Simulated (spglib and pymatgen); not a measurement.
Space group Pbcm (No. 57); a = 5.7104 Å, b = 8.2822 Å, c = 13.6494 Å, α = β = γ = 90.00°

```json
[
 {"atom": "La", "site": "4d", "symmetry": "..m", "x": "0.6503", "y": "0.2544", "z": "0.2500"},
 {"atom": "La", "site": "8e", "symmetry": "1", "x": "0.1563", "y": "0.3947", "z": "0.0965"},
 {"atom": "Ge", "site": "4d", "symmetry": "..m", "x": "0.1526", "y": "0.1053", "z": "0.2500"},
 {"atom": "Ge", "site": "4c", "symmetry": "2..", "x": "0.6551", "y": "0.2500", "z": "0.0000"},
 {"atom": "Rh", "site": "8e", "symmetry": "1", "x": "0.3877", "y": "0.0424", "z": "0.0919"}
]
```

### Question
Expand the sites to the full conventional cell.

### Answer
28 atoms, in fractional coordinates:

| atom | x | y | z |
|---|---|---|---|
| La | 0.3497 | 0.7456 | 0.7500 |
| La | 0.3497 | 0.7544 | 0.2500 |
| La | 0.6503 | 0.2456 | 0.7500 |
| La | 0.6503 | 0.2544 | 0.2500 |
| La | 0.1563 | 0.1053 | 0.5965 |
| La | 0.1563 | 0.1053 | 0.9035 |
| La | 0.1563 | 0.3947 | 0.0965 |
| La | 0.1563 | 0.3947 | 0.4035 |
| La | 0.8437 | 0.6053 | 0.5965 |
| La | 0.8437 | 0.6053 | 0.9035 |
| La | 0.8437 | 0.8947 | 0.0965 |
| La | 0.8437 | 0.8947 | 0.4035 |
| Ge | 0.1526 | 0.1053 | 0.2500 |
| Ge | 0.1526 | 0.3947 | 0.7500 |
| Ge | 0.8474 | 0.6053 | 0.2500 |
| Ge | 0.8474 | 0.8947 | 0.7500 |
| Ge | 0.3449 | 0.7500 | 0.0000 |
| Ge | 0.3449 | 0.7500 | 0.5000 |
| Ge | 0.6551 | 0.2500 | 0.0000 |
| Ge | 0.6551 | 0.2500 | 0.5000 |
| Rh | 0.3877 | 0.0424 | 0.0919 |
| Rh | 0.3877 | 0.0424 | 0.4081 |
| Rh | 0.3877 | 0.4576 | 0.5919 |
| Rh | 0.3877 | 0.4576 | 0.9081 |
| Rh | 0.6123 | 0.5424 | 0.0919 |
| Rh | 0.6123 | 0.5424 | 0.4081 |
| Rh | 0.6123 | 0.9576 | 0.5919 |
| Rh | 0.6123 | 0.9576 | 0.9081 |

The structure is the DFT-relaxed one (GGA, GGA+U or r2SCAN) of Materials Project entry mp-1211651. (spglib and pymatgen; tolerance 0.01 Å.)
